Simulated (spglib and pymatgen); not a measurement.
## Tb2B6Os structure problem

Space group Pbam (No. 55); a = 9.185 Å, b = 11.548 Å, c = 3.672 Å, α = β = γ = 90.00°

```tsv
atom	site	symmetry	x	y	z
Tb	4g	..m	0.3228	0.4138	0.0000
Tb	4g	..m	0.4442	0.1265	0.0000
B	4h	..m	0.0539	0.0675	0.5000
B	4h	..m	0.2467	0.0800	0.5000
B	4h	..m	0.2901	0.2326	0.5000
B	4h	..m	0.1325	0.3138	0.5000
B	4h	..m	0.4844	0.2869	0.5000
B	4h	..m	0.1127	0.4687	0.5000
Os	4g	..m	0.1374	0.1783	0.0000
```

Problem. List the strongest reflections for Mo Kα radiation (λ = 0.71073 Å).

Solution. Simulated powder pattern, Mo Kα, λ = 0.71073 Å (kinematic, ideal powder, no thermal factors, no anomalous dispersion; the 30 strongest lines at most, above 1 %, up to 2θ = 45°):

| 2θ (°) | I/Imax (%) | hkl |
|---|---|---|
| 11.11 | 100 | (001) |
| 13.79 | 36 | (310) |
| 13.84 | 30 | (230) |
| 14.14 | 21 | (040) |
| 14.83 | 31 | (140) |
| 15.10 | 26 | (320) |
| 17.06 | 16 | (330) |
| 17.74 | 46 | (311) |
| 17.78 | 38 | (231) |
| 18.02 | 28 | (041) |
| 18.56 | 40 | (141) |
| 18.78 | 35 | (321) |
| 20.40 | 23 | (331) |
| 21.03 | 8.0 | (401) |
| 21.42 | 7.2 | (151) |
| 22.32 | 26 | (002) |
| 26.33 | 13 | (312) |
| 26.36 | 11 | (232) |
| 26.46 | 13 | (270) |
| 26.52 | 8.1 | (042) |
| 26.90 | 13 | (142) |
| 27.06 | 11 | (322) |
| 27.09 | 8.6 | (610) |
| 27.62 | 7.7 | (451) |
| 28.23 | 8.2 | (332) |
| 28.78 | 16 | (271) |
| 28.82 | 9.5 | (541) |
| 29.36 | 11 | (611) |
| 34.89 | 11 | (272) |
| 35.37 | 7.5 | (612) |

Structure: Materials Project mp-1200538, relaxed with DFT. (spglib and pymatgen; tolerance 0.01 Å.)
